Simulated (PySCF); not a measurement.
A run for PySCF: R-BP86/6-31G* on C4H10O (SMILES CCOCC), a point of a torsion scan.

```python
from pyscf import gto, scf, dft, mp
from pyscf.data.elements import chemcore

mol = gto.M(
    atom='''
    C     2.40498583   -0.30341132    0.18523344
    C     1.13143542    0.52742743    0.03872056
    O     0.02637519   -0.09863988    0.66291835
    C    -0.31357048    0.39090990    1.94085285
    C    -1.11521791    1.69126535    1.89355401
    H     2.67795658   -0.40111018    1.23384826
    H     2.24283557   -1.29726650   -0.22236485
    H     3.22344315    0.17262110   -0.34822397
    H     1.29080414    1.53430807    0.44029884
    H     0.87496104    0.61746151   -1.02249327
    H     0.58734485    0.52752240    2.55597348
    H    -0.92232958   -0.39758457    2.39228624
    H    -1.41030198    1.97657665    2.89969538
    H    -2.00645357    1.55194753    1.28730661
    H    -0.52718078    2.49834826    1.46206817
    ''',
    basis='6-31g*',
    cart=True,
    charge=0, spin=0, verbose=3, max_memory=1800)
mf = dft.RKS(mol, xc='b88,p86')
mf.conv_tol = 1e-8
mf.max_cycle = 100
mf.kernel()
if not mf.converged:
    mf = mf.newton().run(mf.mo_coeff, mf.mo_occ)
```

It printed:

```
converged SCF energy = -233.643431063586
```

Self-consistency was reached.

Cost: roughly 4 core-seconds.
